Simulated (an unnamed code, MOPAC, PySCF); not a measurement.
Positional isomers: n-butane boryl. All species are isolated molecules in the gas phase. One relaxed conformer stands for each flexible species; it need not be the lowest. Strings in code marks are SMILES.

Quantity: electronic energy of isomers of C4H11B relative to `BCCCC`, in kcal/mol. Semi-empirical values (MOPAC) are differences of heats of formation.

Level 1: frozen-core CCSD(T)/cc-pVTZ // CAM-B3LYP-D3(BJ)/def2-TZVP (unnamed code)
Level 2: PBE-D3(BJ)/def2-TZVP // CAM-B3LYP-D3(BJ)/def2-TZVP (PySCF)
Level 3: PBE/6-31G* // CAM-B3LYP-D3(BJ)/def2-TZVP (PySCF)
Level 4: PM3 // CAM-B3LYP-D3(BJ)/def2-TZVP (MOPAC)

| species | level 2 | level 3 | level 4 |
|---|---|---|---|
| `B[C@@H](C)CC` | 1.36 | 1.79 | 2.16 |

Question: What does level 1 give for each?

Answer: 
- `B[C@@H](C)CC`: 1.24
